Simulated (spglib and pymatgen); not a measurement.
Film: Al3Ir, P6₃/mmc (No. 194), a = b = 4.2701 Å, c = 7.7408 Å, α = β = 90.00°, γ = 120.00°.

Substrate: Ge, Fd-3m, origin choice 1 (No. 227), a = b = c = 5.6749 Å, α = β = γ = 90.00°; face (001).

Find a small coincidence cell for low-index faces of Al3Ir on Ge (001), and its misfit.

Several could match; the one computed here: lattice matching after Zur and McGill, cells up to 250 Å², about 3 % in length and 1 % in angle, strain as put on the film; geometry alone, chemistry at the interface ignored.

```csv
film face,film meshes,substrate meshes,area (Å²),side 1 (Å),side 2 (Å),angle (°),strain 1 (%),strain 2 (%)
(001),15,15,241.5,12.69,20.06,71.6,-0.9,+2.5
(100),none,–,–,–,–,–,–,–
(110),none,–,–,–,–,–,–,–
(101),none,–,–,–,–,–,–,–
```

Ge: Structure: Materials Project mp-32, relaxed with DFT.

Coordinates from mp-2294 of the Materials Project (computed, not measured). Analysis: spglib and pymatgen, 0.01 Å.
